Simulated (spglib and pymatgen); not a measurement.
La₄(YS₂)₁₁ structure problem

La4(YS2)11: monoclinic, a = 39.5046 Å, b = 3.9931 Å, c = 11.4471 Å, α = 90.00°, β = 91.56°, γ = 90.00°.

**Question.** Compute d for (001) and (2 1 -2) and their interplanar angle.

**Answer.** d(001) = 11.443 Å, d(2 1 -2) = 3.239 Å, angle between normals 124.2°; both lie in the zone [-1 2 0].

**Question.** Give the spacings of the planes (232) and (2 0 -1) and the angle between them.

**Answer.** d(232) = 1.293 Å, d(2 0 -1) = 10.020 Å, angle between normals 99.4°; both lie in the zone [-1 2 -2].

**Question.** Give the spacings of the planes (113) and (-1 3 0) and the angle between them.

**Answer.** d(113) = 2.748 Å, d(-1 3 0) = 1.330 Å, angle between normals 46.8°; both lie in the zone [-9 -3 4].

Coordinates from mp-1195795 of the Materials Project (computed, not measured). (spglib and pymatgen; tolerance 0.01 Å.)
